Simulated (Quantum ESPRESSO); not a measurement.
Checking a run of Quantum ESPRESSO on Zr2P3S (P4mm, 6 atoms in the cell). The aim is a self-consistent single point with DFT, PBEsol, plane waves, SSSP 1.1.2 efficiency (PBE) pseudopotentials.

Cell that was meant: a = 3.6046 Å, b = 3.6046 Å, c = 7.8451 Å, α = 90.00°, β = 90.00°, γ = 90.00°.

Part of the input:

```fortran
 celldm(1) = 6.8116689943
 nat = 6
 ntyp = 3
 ecutwfc = 20
 ecutrho = 160
 occupations = 'smearing'
 smearing = 'cold'
 degauss = 0.019992
```

The program printed (abridged):

```
     Message from routine setup:
     using ibrav=0 with symmetry is DISCOURAGED, use correct ibrav instead
     G-vector sticks info
   [... lines left out ...]
        k(    2) = (   0.0000000   0.0000000   0.0918940), wk =   0.0098765
        k(    3) = (   0.0000000   0.0000000   0.1837881), wk =   0.0098765
   [... 42 lines left out ...]

     Dense  grid:    23571 G-vectors     FFT dimensions: (  27,  27,  60)

     Smooth grid:     8303 G-vectors     FFT dimensions: (  20,  20,  45)

     Initial potential from superposition of free atoms

     starting charge      44.9952, renormalised to      45.0000

     negative rho (up, down):  1.239E-01 0.000E+00
     Self-consistent Calculation

     iteration #  1     ecut=    20.00 Ry     beta= 0.70

     Threshold (ethr) on eigenvalues was too large:
     Diagonalizing with lowered threshold

     negative rho (up, down):  1.274E-01 0.000E+00

     total energy              =    -264.44160791 Ry
     estimated scf accuracy    <       0.22279706 Ry

     iteration #  2     ecut=    20.00 Ry     beta= 0.70

     negative rho (up, down):  1.274E-01 0.000E+00

     total energy              =    -264.12059981 Ry
     estimated scf accuracy    <       2.94943876 Ry

     iteration #  3     ecut=    20.00 Ry     beta= 0.70

     negative rho (up, down):  1.278E-01 0.000E+00

     total energy              =    -264.51097182 Ry
     estimated scf accuracy    <       0.32344435 Ry

   [... 9 blocks of this kind left out ...]

     iteration # 13     ecut=    20.00 Ry     beta= 0.70

     negative rho (up, down):  1.295E-01 0.000E+00

     total energy              =    -264.55022700 Ry
     estimated scf accuracy    <          1.6E-09 Ry

     iteration # 14     ecut=    20.00 Ry     beta= 0.70

     negative rho (up, down):  1.295E-01 0.000E+00
     End of self-consistent calculation

     the Fermi energy is    12.8983 ev

!    total energy              =    -264.55022700 Ry
     estimated scf accuracy    <          1.2E-10 Ry
     smearing contrib. (-TS)   =      -0.00100586 Ry
     internal energy E=F+TS    =    -264.54922114 Ry

     convergence has been achieved in  14 iterations

     negative rho (up, down):  1.295E-01 0.000E+00

     Forces acting on atoms (cartesian axes, Ry/au):

     atom    1 type  1   force =     0.00000000    0.00000000   -0.00279535
     atom    2 type  1   force =     0.00000000    0.00000000    0.00235694
     atom    3 type  2   force =     0.00000000    0.00000000    0.00205027
     atom    4 type  2   force =     0.00000000    0.00000000    0.00205027
   [... lines left out ...]
     Total force =     0.005608     Total SCF correction =     0.000029
   [... lines left out ...]

     negative rho (up, down):  1.295E-01 0.000E+00
          total   stress  (Ry/bohr**3)                   (kbar)     P=      -64.38
  -0.00044997   0.00000000   0.00000000          -66.19        0.00        0.00
   0.00000000  -0.00044997   0.00000000            0.00      -66.19        0.00
   0.00000000   0.00000000  -0.00041296            0.00        0.00      -60.75

   JOB DONE.
```

Q: Can these results be used? Check the input.

A: The run is not sound. The fault is an energy in the wrong unit. A bare number is read in the key's own unit, and eV, Ry (13.6 eV) and Ha (27.2 eV) lie far apart, so the setting ends up far from the one that was meant. To fix it, convert the value to the unit that the key expects. The run converged in 14 iterations without an error; against the sound input the free energy rises by 42.5 meV/atom, the pressure goes from -4.16 to -6.44 GPa and the largest force moves little (0.080 to 0.078 eV/Å).

An input that runs soundly differs in these lines (not the only fix; some lines may just follow from the change or write a value another way):
```diff
- ecutwfc = 20
- ecutrho = 160
+ ecutwfc = 40
+ ecutrho = 320
```

With that input, the run converged in 14 iterations: free energy E − TS -3599.6444 eV; Fermi level (on the code's own zero) 12.89 eV; pressure -4.16 GPa; largest force (vector length) 0.080 eV/Å (DFT, PBEsol, plane waves, SSSP 1.1.2 efficiency (PBE) pseudopotentials).

On the sound input: the starting cell comes from a database of computed structures (which also holds hypothetical and non-ambient phases and stackings), without a prior relaxation at this level. With a pressure of about -4 GPa the cell is away from its equilibrium volume at this level.
